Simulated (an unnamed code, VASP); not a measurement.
# BiBr5 in two plane-wave programs, part 3 of 3

One calculation is typed for both programs; each brings its own data sets and cutoff. How far apart do they land? The cell is generated by rule, not measured, and may not be a known phase. The cell is taken from a series of runs on this material, whose earlier steps may have relaxed, scaled, displaced or heated it; both programs get it as it stands.

VASP 6.6.1 and the unnamed code.

So far: The structure; the unnamed code: zone-centre phonons, PBEsol; VASP: zone-centre phonons, PBEsol.

## Step 3: VASP: zone-centre phonons, PBEsol (continued)

Level of this step: PBEsol; plane waves and PAW (Bi_d, Br); invented cell (VASP).

Numbers of over 12 decimals in the logs are rounded to 6 here.

From OUTCAR (step 3):

```text
ion  position               nearest neighbor table
   1  0.000  0.000  0.000-   3 2.71   5 2.71   4 2.71   2 2.71   6 2.90   6 2.90
   2  0.046  0.328  0.374-   1 2.71
   3  0.328  0.954  0.283-   1 2.71
   4  0.954  0.672  0.626-   1 2.71
   5  0.672  0.046  0.717-   1 2.71
   6  0.500  0.500  0.000-   1 2.90   1 2.90

  LATTYP: Found a body centered tetragonal cell.
 ALAT       =     8.1767987558
 C/A-ratio  =     0.7099146199

 Subroutine GETGRP returns: Found  8 space group operations
 (whereof  8 operations were pure point group operations)

The static configuration has the point symmetry C_4h.

 Found     36 irreducible k-points:

   k-points           NKPTS =     36   k-points in BZ     NKDIM =     36   number of bands    NBANDS=     31

   dimension x,y,z NGX =    42 NGY =   42 NGZ =   42
   dimension x,y,z NGXF=    84 NGYF=   84 NGZF=   84

   ENCUT  =  400.0 eV  29.40 Ry    5.42 a.u.  10.55 10.55 10.55*2*pi/ulx,y,z

   NELECT =      50.0000    total number of electrons

 k-points in reciprocal lattice and weights: Automatic mesh
   0.00000000  0.00000000  0.00000000       0.005
   0.16666667  0.00000000 -0.00000000       0.037
   0.33333333  0.00000000 -0.00000000       0.037
   0.50000000  0.00000000 -0.00000000       0.019
   0.16666667  0.16666667 -0.00000000       0.037
   0.33333333  0.16666667 -0.00000000       0.037
  -0.16666667 -0.33333333  0.00000000       0.037
   0.50000000  0.16666667 -0.00000000       0.037
  -0.16666667  0.50000000  0.00000000       0.037
[...]
-0.33333333 -0.33333333  0.33333333       0.009
   0.50000000  0.50000000  0.50000000       0.005

 average (electrostatic) potential at core
       1-109.9644       2 -64.0338       3 -64.0338       4 -64.0338       5 -64.0338
       6 -63.5738

  Total        0.0024903      0.0024903     -0.0577425     -0.0000000      0.0000000      0.0000000
  in kB        0.0205608      0.0205608     -0.4767384     -0.0000001      0.0000000      0.0000000
  external PRESSURE =      -0.1452056 kB  Pullay stress =       0.0000000 kB

  energy-cutoff  :      400.00
  volume of cell :      194.06
[...]
2.68508      0.37264     -0.00000         0.009208      0.002885      0.000000
      3.71576     -1.40332      2.90241        -0.002885      0.009208     -0.000000
      1.40332      3.71576      2.90241        -0.009208     -0.002885     -0.000000
      0.37264      5.49172      0.00000         0.002885     -0.009208     -0.000000
      0.00000      0.00000      2.90241        -0.000000      0.000000     -0.000000
 -----------------------------------------------------------------------------------
    total drift:                                0.000000      0.000000     -0.000000

 Eigenvectors and eigenvalues of the dynamical matrix
 ----------------------------------------------------

   1 f  =    4.601159 THz    28.909932 2PiTHz  153.478129 cm-1    19.028854 meV
             X         Y         Z           dx          dy          dz
      0.000000  0.000000  0.000000    -0.498596    0.344091   -0.000000
      2.685079  0.372643 -0.000000     0.418034    0.081484    0.000000
      3.715757 -1.403320  2.902414     0.005895   -0.366169    0.000000
      1.403320  3.715757  2.902414     0.418034    0.081484   -0.000000
      0.372643  5.491720  0.000000     0.005895   -0.366169   -0.000000
      0.000000  0.000000  2.902414    -0.042711    0.012928   -0.000000

   2 f  =    4.601159 THz    28.909932 2PiTHz  153.478129 cm-1    19.028854 meV
             X         Y         Z           dx          dy          dz
      0.000000  0.000000  0.000000     0.344091    0.498596   -0.000000
      2.685079  0.372643 -0.000000    -0.366169   -0.005895    0.000000
      3.715757 -1.403320  2.902414     0.081484   -0.418034   -0.000000
      1.403320  3.715757  2.902414    -0.366169   -0.005895   -0.000000
      0.372643  5.491720  0.000000     0.081484   -0.418034   -0.000000
      0.000000  0.000000  2.902414     0.012928    0.042711   -0.000000

   3 f  =    4.035192 THz    25.353858 2PiTHz  134.599512 cm-1    16.688205 meV
             X         Y         Z           dx          dy          dz
      0.000000  0.000000  0.000000    -0.000000   -0.000000   -0.000000
      2.685079  0.372643 -0.000000    -0.498213   -0.042236    0.000000
      3.715757 -1.403320  2.902414     0.042236   -0.498213    0.000000
      1.403320  3.715757  2.902414     0.498213    0.042236   -0.000000
      0.372643  5.491720  0.000000    -0.042236    0.498213    0.000000
      0.000000  0.000000  2.902414     0.000000   -0.000000    0.000000

   4 f  =    4.011808 THz    25.206930 2PiTHz  133.819494 cm-1    16.591495 meV
             X         Y         Z           dx          dy          dz
      0.000000  0.000000  0.000000    -0.000000   -0.000000   -0.000000
      2.685079  0.372643 -0.000000    -0.498047   -0.044147    0.000000
      3.715757 -1.403320  2.902414    -0.044147    0.498047    0.000000
      1.403320  3.715757  2.902414     0.498047    0.044147   -0.000000
      0.372643  5.491720  0.000000     0.044147   -0.498047   -0.000000
      0.000000  0.000000  2.902414     0.000000   -0.000000    0.000000

   5 f  =    2.443932 THz    15.355679 2PiTHz   81.520806 cm-1    10.107287 meV
             X         Y         Z           dx          dy          dz
      0.000000  0.000000  0.000000    -0.000000   -0.000000    0.000000
      2.685079  0.372643 -0.000000     0.000000   -0.000000   -0.500000
      3.715757 -1.403320  2.902414    -0.000000   -0.000000    0.500000
      1.403320  3.715757  2.902414    -0.000000    0.000000   -0.500000
      0.372643  5.491720  0.000000     0.000000   -0.000000    0.500000
      0.000000  0.000000  2.902414    -0.000000    0.000000    0.000000

   6 f  =    2.351235 THz    14.773246 2PiTHz   78.428763 cm-1     9.723923 meV
             X         Y         Z           dx          dy          dz
      0.000000  0.000000  0.000000    -0.000000    0.000000    0.000000
      2.685079  0.372643 -0.000000    -0.044147    0.498047   -0.000000
      3.715757 -1.403320  2.902414     0.498047    0.044147    0.000000
      1.403320  3.715757  2.902414     0.044147   -0.498047    0.000000
      0.372643  5.491720  0.000000    -0.498047   -0.044147    0.000000
      0.000000  0.000000  2.902414    -0.000000    0.000000    0.000000

   7 f  =    2.210199 THz    13.887087 2PiTHz   73.724287 cm-1     9.140643 meV
             X         Y         Z           dx          dy          dz
      0.000000  0.000000  0.000000     0.000000   -0.000000    0.229669
      2.685079  0.372643 -0.000000     0.000000   -0.000000   -0.286958
      3.715757 -1.403320  2.902414     0.000000   -0.000000   -0.286958
      1.403320  3.715757  2.902414    -0.000000    0.000000   -0.286958
      0.372643  5.491720  0.000000     0.000000    0.000000   -0.286958
      0.000000  0.000000  2.902414    -0.000000    0.000000    0.786049

   8 f  =    1.648720 THz    10.359216 2PiTHz   54.995393 cm-1     6.818557 meV
             X         Y         Z           dx          dy          dz
      0.000000  0.000000  0.000000    -0.000000   -0.000000    0.000000
      2.685079  0.372643 -0.000000    -0.000000    0.000000   -0.397267
      3.715757 -1.403320  2.902414     0.000000   -0.000000    0.584960
      1.403320  3.715757  2.902414    -0.000000    0.000000    0.397267
      0.372643  5.491720  0.000000     0.000000    0.000000   -0.584960
      0.000000  0.000000  2.902414    -0.000000   -0.000000    0.000000

   9 f  =    1.648720 THz    10.359216 2PiTHz   54.995393 cm-1     6.818557 meV
             X         Y         Z           dx          dy          dz
      0.000000  0.000000  0.000000     0.000000    0.000000    0.000000
      2.685079  0.372643 -0.000000     0.000000   -0.000000   -0.584960
      3.715757 -1.403320  2.902414    -0.000000    0.000000   -0.397267
      1.403320  3.715757  2.902414     0.000000   -0.000000    0.584960
      0.372643  5.491720  0.000000    -0.000000   -0.000000    0.397267
      0.000000  0.000000  2.902414     0.000000   -0.000000    0.000000

  10 f  =    1.436036 THz     9.022881 2PiTHz   47.901009 cm-1     5.938966 meV
             X         Y         Z           dx          dy          dz
      0.000000  0.000000  0.000000    -0.397179    0.104308   -0.000000
      2.685079  0.372643 -0.000000    -0.127938   -0.309584   -0.000000
      3.715757 -1.403320  2.902414     0.507474    0.123386   -0.000000
      1.403320  3.715757  2.902414    -0.127938   -0.309584    0.000000
      0.372643  5.491720  0.000000     0.507474    0.123386    0.000000
      0.000000  0.000000  2.902414    -0.118387    0.217775   -0.000000

  11 f  =    1.436036 THz     9.022881 2PiTHz   47.901009 cm-1     5.938966 meV
             X         Y         Z           dx          dy          dz
      0.000000  0.000000  0.000000    -0.104308   -0.397179    0.000000
      2.685079  0.372643 -0.000000    -0.123386    0.507474   -0.000000
      3.715757 -1.403320  2.902414     0.309584   -0.127938   -0.000000
      1.403320  3.715757  2.902414    -0.123386    0.507474    0.000000
      0.372643  5.491720  0.000000     0.309584   -0.127938    0.000000
      0.000000  0.000000  2.902414    -0.217775   -0.118387    0.000000

  12 f  =    1.162205 THz     7.302348 2PiTHz   38.766980 cm-1     4.806491 meV
             X         Y         Z           dx          dy          dz
      0.000000  0.000000  0.000000    -0.000000    0.000000    0.000000
      2.685079  0.372643 -0.000000     0.042236   -0.498213    0.000000
      3.715757 -1.403320  2.902414     0.498213    0.042236   -0.000000
      1.403320  3.715757  2.902414    -0.042236    0.498213    0.000000
      0.372643  5.491720  0.000000    -0.498213   -0.042236    0.000000
      0.000000  0.000000  2.902414     0.000000    0.000000    0.000000

  13 f  =    0.795858 THz     5.000524 2PiTHz   26.546968 cm-1     3.291403 meV
             X         Y         Z           dx          dy          dz
      0.000000  0.000000  0.000000    -0.217159   -0.254494   -0.000000
      2.685079  0.372643 -0.000000    -0.110393    0.070191    0.000000
      3.715757 -1.403320  2.902414    -0.047341   -0.115709    0.000000
      1.403320  3.715757  2.902414    -0.110393    0.070191   -0.000000
      0.372643  5.491720  0.000000    -0.047341   -0.115709   -0.000000
      0.000000  0.000000  2.902414     0.726794    0.542549   -0.000000
    [... 43 further lines ...]
      0.372643  5.491720  0.000000     0.000000   -0.000000    0.194468
      0.000000  0.000000  2.902414     0.000000   -0.000000    0.508443

 ELASTIC MODULI CONTR FROM IONIC RELAXATION (kBar)
 Direction    XX          YY          ZZ          XY          YZ          ZX
 --------------------------------------------------------------------------------
 XX        -553.5371     42.7187    -19.0993    -43.4297      0.0000      0.0000
 YY          42.7187   -553.5371    -19.0993     39.8693      0.0000      0.0000
 ZZ         -19.0993    -19.0993    -63.6041     -5.8819      0.0000      0.0000
 XY         -43.4297     39.8693     -5.8819     -9.5107      0.0000     -0.0000
 YZ           0.0000      0.0000      0.0000      0.0000    -15.6406      4.1931
 ZX           0.0000      0.0000      0.0000     -0.0000      4.1931    -15.8494
 --------------------------------------------------------------------------------
```

## Step 4: Comparison

Known differences besides the potentials themselves: the cutoff is 420 eV in the unnamed code and 400 eV in VASP; the unnamed code makes its cores anew for this functional, VASP keeps those of its PBE data sets; VASP leaves aspherical gradient terms in its spheres out (LASPH is not set), the unnamed code keeps them. Total energies have different zeros and are not compared.

Compared:

```
                                              quantity  unnamed  VASP  difference
optical mode 1 (imaginary, printed as negative) (cm⁻¹)   -71.9  -69.5        -2.4
                            optical mode 2 to 3 (cm⁻¹)    25.3   26.5        -1.3
                                 optical mode 4 (cm⁻¹)    39.2   38.8        +0.4
                            optical mode 5 to 6 (cm⁻¹)    48.4   47.9        +0.5
                            optical mode 7 to 8 (cm⁻¹)    55.2   55.0     +0.32 %
                                 optical mode 9 (cm⁻¹)    73.3   73.7     -0.51 %
                                optical mode 10 (cm⁻¹)    78.8   78.4     +0.46 %
                                optical mode 11 (cm⁻¹)    81.7   81.5     +0.20 %
                                optical mode 12 (cm⁻¹)   132.5  133.8     -0.96 %
                                optical mode 13 (cm⁻¹)   133.0  134.6     -1.16 %
                          optical mode 14 to 15 (cm⁻¹)   153.2  153.5     -0.17 %
```

Modes are paired by rising frequency and degeneracy, not by their patterns, so a pair may still set unlike modes beside each other.

## Step 5: Summary of results

- r.m.s. difference of the optical zone-centre modes, each program's sorted by frequency (zone-centre phonons, PBEsol): 0.97 cm⁻¹
- difference in optical mode 13 (zone-centre phonons, PBEsol): -1.2 %

**Reading.** The r.m.s. difference of the optical zone-centre modes, each program's sorted by frequency is 0.97 cm⁻¹ (zone-centre phonons, PBEsol). Among the rows given in per cent, the largest difference of the zone-centre phonons, PBEsol pair is in optical mode 13, -1.2 %. 1 further run of this series is not shown here. How closely two codes agree says nothing of how well the functional describes the real material.

[Lines on the potential files, build, host, timing and source positions are cut from VASP's logs without a mark.]

[Logs are printed without paths, hosts, clocks, repeated set-up lines and the standing remarks that a program may print on its own settings, such as how far it seeks lower states.]

[Hosts, paths, dates, database ids (printed as entryN), source tags and the programs' standing remarks are cut or masked in the printed files.]
